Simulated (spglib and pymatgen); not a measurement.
```
CELL_PARAMETERS angstrom
      6.08321     0.00000     0.00000
      0.00000    11.85970     0.00000
      0.00000     0.00000     6.84598
ATOMIC_POSITIONS crystal
  Mo 0.72744 0.50000 0.74566
  Mo 0.27256 0.50000 0.74566
  Mo 0.22744 0.00000 0.25434
  Mo 0.77256 0.00000 0.25434
  Br 0.50000 0.65705 0.90305
  Br 0.50000 0.34295 0.90305
  Br 0.00000 0.84295 0.09695
  Br 0.00000 0.15705 0.09695
  Br 0.00000 0.00000 0.56853
  Br 0.50000 0.50000 0.43147
  Br 0.50000 0.00000 0.95695
  Br 0.00000 0.50000 0.04305
  Br 0.00000 0.35120 0.59788
  Br 0.00000 0.64880 0.59788
  Br 0.50000 0.14880 0.40212
  Br 0.50000 0.85120 0.40212
```

Q: Write the same structure as an XYZ file.

A: 
```xyz
16
Lattice="6.0832 0.0000 0.0000 0.0000 11.8597 0.0000 0.0000 0.0000 6.8460" Properties=species:S:1:pos:R:3 pbc="T T T"
Mo     4.4252     5.9299     5.1048
Mo     1.6580     5.9299     5.1048
Mo     1.3836     0.0000     1.7412
Mo     4.6996     0.0000     1.7412
Br     3.0416     7.7924     6.1823
Br     3.0416     4.0673     6.1823
Br     0.0000     9.9971     0.6637
Br     0.0000     1.8626     0.6637
Br     0.0000     0.0000     3.8921
Br     3.0416     5.9299     2.9538
Br     3.0416     0.0000     6.5513
Br     0.0000     5.9299     0.2947
Br     0.0000     4.1651     4.0931
Br     0.0000     7.6946     4.0931
Br     3.0416     1.7647     2.7529
Br     3.0416    10.0950     2.7529
```

Coordinates from mp-23312 of the Materials Project (computed, not measured). Worked out with spglib and pymatgen to 0.01 Å.
